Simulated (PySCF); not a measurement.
Excitations are Tamm–Dancoff values on a coarser integration grid. The basis has no diffuse functions, so Rydberg states are missing or too high.

Cartesian coordinates (Å):
SMILES: CO[SiH]([SiH3])[SiH3]
```xyz
15

C      2.3364    -0.1786     0.4131
O      1.2258    -0.6244    -0.3461
Si    -0.1044     0.3349    -0.5767
Si    -1.6011    -0.8767    -1.8828
Si    -1.1079     0.9477     1.4446
H      3.0962    -0.9615     0.3977
H      2.0529     0.0164     1.4541
H      2.7638     0.7373    -0.0114
H      0.2880     1.5951    -1.2762
H     -2.7975    -0.0335    -2.1418
H     -0.9984    -1.2682    -3.1815
H     -2.0325    -2.0996    -1.1598
H     -0.1809     1.7117     2.3207
H     -1.5671    -0.2545     2.1872
H     -2.2873     1.8043     1.1529
```
Charge 0, multiplicity 1.

Question: Estimate the brightest of the four lowest singlets (TDA), S1–T1 gap (TDA), S1 oscillator strength, S1 excitation (TDA) and dipole moment that ωB97X-D3(BJ)/def2-TZVP run with PySCF returns for this input.

Answer: 
```
Item                                           Value
-------------------------------------------  -------
brightest of the four lowest singlets (TDA)  6.81 eV
S1–T1 gap (TDA)                              0.72 eV
S1 oscillator strength                         0.037
S1 excitation (TDA)                          6.02 eV
dipole moment                                 1.16 D
```
